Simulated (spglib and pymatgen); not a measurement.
Space group P-3m1 (No. 164); a = b = 6.239 Å, c = 5.250 Å, α = β = 90.00°, γ = 120.00°

| atom | site | symmetry | x | y | z |
|---|---|---|---|---|---|
| Ba | 1b | -3m. | 0.0000 | 0.0000 | 0.5000 |
| B | 2d | 3m. | 0.6667 | 0.3333 | 0.4219 |
| B | 2d | 3m. | 0.6667 | 0.3333 | 0.0762 |
| Pt | 6i | .m. | 0.0379 | 0.5190 | 0.2485 |

In the conventional cell, repeated periodically, the Pt atom at (0.0379, 0.5190, 0.2485) of the first cell is removed; no atom relaxes.

Task: Give the symmetry of the changed crystal and its independent sites.

Result: Monoclinic, point group m (order 2, from 12), Pearson symbol mS20. Sites in one of the equivalent settings:

Space group Cm (No. 8); a = 10.8057 Å, b = 6.2387 Å, c = 5.2503 Å, α = 90.00°, β = 90.00°, γ = 90.00°

| atom | site | symmetry | x | y | z |
|---|---|---|---|---|---|
| Ba | 2a | m | 0.5000 | 0.5000 | 0.5000 |
| B | 2a | m | 0.3333 | 0.0000 | 0.4219 |
| B | 2a | m | 0.1667 | 0.5000 | 0.5781 |
| B | 2a | m | 0.1667 | 0.5000 | 0.9238 |
| B | 2a | m | 0.3333 | 0.0000 | 0.0762 |
| Pt | 2a | m | 0.4810 | 0.0000 | 0.7515 |
| Pt | 4b | 1 | 0.2405 | 0.2784 | 0.2485 |
| Pt | 4b | 1 | 0.2595 | 0.2216 | 0.7515 |

The structure is the DFT-relaxed one (GGA, GGA+U or r2SCAN) of Materials Project entry mp-1228679. Worked out with spglib and pymatgen to 0.01 Å.
